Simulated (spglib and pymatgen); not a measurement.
A powder of Cs2LiAlF6 is trigonal.

Simulated powder pattern, Mo Kα, λ = 0.71073 Å (kinematic, ideal powder, no thermal factors, no anomalous dispersion; the 18 strongest lines at most, above 1 %, up to 2θ = 45°):

```tsv
2θ (°)	I/Imax (%)
10.94	100
12.96	54
14.98	11
16.01	16
16.99	73
17.69	12
20.65	17
21.43	25
21.99	15
22.54	10
25.28	9.9
25.61	19
26.09	14
28.37	21
28.51	12
30.76	9.7
31.30	8.3
34.01	11
```

**Question.** Index the lines and give the lattice centring and cell parameters.

**Answer.** Centring P, a = 6.298 Å, b = 6.298 Å, c = 5.103 Å, α = 90.00°, β = 90.00°, γ = 120.00°. Lines: 10.94° (1 0 -1 1)+(0 1 -1 1), 12.96° (1 1 -2 0), 14.98° (2 0 -2 0), 16.01° (0002), 16.99° (0 2 -2 1)+(2 0 -2 1), 17.69° (0 1 -1 2)+(1 0 -1 2), 20.65° (1 1 -2 2), 21.43° (2 1 -3 1)+(1 2 -3 1), 21.99° (2 0 -2 2)+(0 2 -2 2), 22.54° (3 0 -3 0), 25.28° (1 0 -1 3)+(0 1 -1 3), 25.61° (1 2 -3 2)+(2 1 -3 2), 26.09° (2 2 -4 0), 28.37° (1 3 -4 1)+(3 1 -4 1), 28.51° (0 2 -2 3)+(2 0 -2 3), 30.76° (2 2 -4 2), 31.30° (4 0 -4 1)+(0 4 -4 1), 34.01° (3 2 -5 1)+(2 3 -5 1). The structure behind the pattern has space group P-3m1 (No. 164); the lines alone need not fix it.

Structure: Materials Project mp-1206808, relaxed with DFT. Worked out with spglib and pymatgen to 0.01 Å.
